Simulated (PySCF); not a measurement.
Gas-phase reaction: ZrCl2(OH)2 + HO2 + HCl = ZrCl3OH + 3 OH

Computed with PySCF and rigid-rotor harmonic-oscillator thermochemistry at 1 bar. † marks an energy on the PBE0/def2-TZVP geometry and frequencies; other levels use their own. MP2 freezes the core. Open shells (unrestricted): HO2 (multiplicity 2), OH (multiplicity 2); the rest are closed-shell singlets. Spin-orbit splitting is ignored; it lowers the true energy and changes the entropy of OH. Zr: scalar-relativistic def2 core potential, no spin-orbit coupling. ZrCl2(OH)2, ZrCl3OH: computed as isolated molecules; such fragments, hydroxides, amides, oligomers or adducts are transient or little studied in the gas. MP2 isn't extrapolated to the basis-set limit.

BLYP/def2-TZVP† gives ΔH°(298 K) = 351 kJ.

What do PBE0/def2-TZVP, PBE0/def2-SVP†, MP2/def2-TZVPP† give?

PBE0/def2-TZVP: 322 kJ; PBE0/def2-SVP†: 346 kJ; MP2/def2-TZVPP†: 330 kJ. For scale, ΔH°(298 K) is 351 kJ at this level, 332 kJ at ωB97M-V/def2-TZVP†, and runs from 60 to 572 kJ over the 18 levels computed.
